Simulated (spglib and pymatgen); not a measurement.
```cif
data_Lu12Pt4
_chemical_formula_sum 'Lu12 Pt4'
_space_group_name_H-M_alt 'Pnma'
_space_group_IT_number 62
_space_group_name_Hall '-P 2ac 2n'
_cell_length_a 6.87020
_cell_length_b 9.29549
_cell_length_c 6.31914
_cell_angle_alpha 90.000
_cell_angle_beta 90.000
_cell_angle_gamma 90.000
loop_
_atom_site_label
_atom_site_type_symbol
_atom_site_symmetry_multiplicity
_atom_site_Wyckoff_symbol
_atom_site_fract_x
_atom_site_fract_y
_atom_site_fract_z
_atom_site_occupancy
Lu1 Lu 8 d 0.17972 0.06085 0.31485 1
Lu2 Lu 4 c 0.02724 0.25000 0.87473 1
Pt1 Pt 4 c 0.39291 0.25000 0.04275 1
```

Question: Describe the stacking of atomic layers parallel to (011) and the surface mesh of an ideal cut.

Answer: Surface mesh 6.870 Å × 11.240 Å, angle 90.0°, area 77.22 Å². The stacking repeats (up to a lateral shift) every 5.226 Å. Layers (atoms within 0.1 Å grouped), per mesh:

```csv
layer,height (Å),atoms,gap to next (Å)
1,0.00,Lu2,0.63
2,0.63,Lu2,0.24
3,0.88,Pt2,0.43
4,1.31,Lu2,1.30
5,2.61,Lu2,0.43
6,3.04,Pt2,0.24
7,3.29,Lu2,0.63
8,3.92,Lu2,1.30
```

Structure: Materials Project mp-1189834, relaxed with DFT. By spglib and pymatgen, symprec 0.01 Å.
